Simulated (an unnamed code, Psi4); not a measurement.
The unnamed-code input:
Input for the unnamed code:
```yaml
crystal:
  periodic: [false, false, false]
  atoms:
    - {symbol: N, position_ang: [-0.00000000, -0.00000000, -1.72377580]}
    - {symbol: C, position_ang: [-0.00000000, -0.00000000, -0.57867697]}
    - {symbol: C, position_ang: [0.00000000, 0.00000000, 0.78803338]}
    - {symbol: N, position_ang: [0.00000000, 0.00000000, 1.93512773]}
    - {symbol: H, position_ang: [-0.00000000, -0.00000000, -2.73560202]}
basis:
  gaussian:
    orbitals: cc-pVDZ
total_charge: 1
magnetization: {spin_polarized: false}
correlation: {method: mp2, electrons: outside_noble_gas}
accuracy: high
```

Q: Give the equivalent Psi4 input.

A: One answer among several that fit: 
```
memory 2 GB

molecule {
1 1
N    -0.00000000   -0.00000000   -1.72377580
C    -0.00000000   -0.00000000   -0.57867697
C     0.00000000    0.00000000    0.78803338
N     0.00000000    0.00000000    1.93512773
H    -0.00000000   -0.00000000   -2.73560202
}

set {
  basis cc-pvdz
  freeze_core true
  mp2_type conv
  scf_type pk
  puream true
  d_convergence 1e-8
}

energy('mp2')
print_variables()
```

Both were run: the unnamed code gave -185.415703 Eh and Psi4 -185.415703 Eh, 0.000 mEh apart.
